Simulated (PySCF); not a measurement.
The numbers are results of B3LYP-D3(BJ)/def2-TZVP // BP86-D3(BJ)/def2-SVP (PySCF), not measurements. Isolated molecules, 0 K electronic values unless said otherwise. One relaxed conformer stands for a flexible species; it need not be the lowest. B3LYP has the VWN-RPA correlation part, as in Gaussian. 

Reference species: [Sc(F)2(NH2)] (neutral, multiplicity 1).

The mean distance from the central atom to its bonded neighbours is 1.884 Å and the charge on the central atom (meta-Löwdin) is 1.43 e. The LUMO is -2.33 eV and the charge on the central atom (Mulliken) comes out as 1.42 e.

After one change: the mean distance from the central atom to its bonded neighbours rises by 0.108 Å; the charge on the central atom (meta-Löwdin) falls by 0.22 e; the LUMO goes up by 1.01 eV; the charge on the central atom (Mulliken) decreases by 0.06 e.

**Question.** Which change was made? The new species is one of these.
A) [Sc(F)(NH2)2]
B) [Sc(NH2)3]
C) [Sc(F)3]

**Answer.** B, [Sc(NH2)3]
